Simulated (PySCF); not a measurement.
C2H2 (SMILES [C]=C), singlet, at a GFN2-xTB geometry. Base run: R2SCAN/pcseg-1 in PySCF.

Input for PySCF:
```python
from pyscf import gto, scf, dft

mol = gto.Mole()
mol.atom = '''
    C    -0.42358987    0.04211197    0.18653528
    C     0.74588654   -0.07415368   -0.32846431
    H    -0.65829888    0.73527653    0.98225098
    H    -1.27548111   -0.54302623   -0.13067682
'''
mol.basis = 'pcseg-1'
mol.verbose = 4
mol.build()

mf = dft.RKS(mol)
mf.xc = 'r2scan'
mf.kernel()
```

Each row names what was changed in the base input (with any setting that the change needs).

| change | ΔE vs base (mEh) | SCF cycles | outcome |
|---|---|---|---|
| base | 0.000 | 8 | converged |
| init_guess = atom | 0.000 | 8 | converged |
| conv_tol = 1e-7 | 0.000 | 7 | converged |
| damp = 0.5; diis_start_cycle = 5 | 0.000 | 10 | converged |
| init_guess = 1e | 0.000 | 12 | converged |
| conv_tol = 1e-12 | 0.000 | 9 | converged |
| solver = newton; init_guess = 1e | 311.2 | - | another SCF solution |
| diis_space = 4 | 0.000 | 8 | converged |
| solver = newton | 0.000 | - | converged |
| diis = off; damp = 0.3 (with mf.diis_start_cycle = 200; with mf.max_cycle = 150) | - | 150 | not converged |
| init_guess = vsap | 0.000 | 9 | converged |
| init_guess = sap | 0.000 | 10 | converged |
| conv_tol_grad = 1e-7 | 0.000 | 10 | converged |

A guess, shift, damping, solver or small numerical setting can't move a converged solution much, so rows marked as another SCF solution ended in a different state.
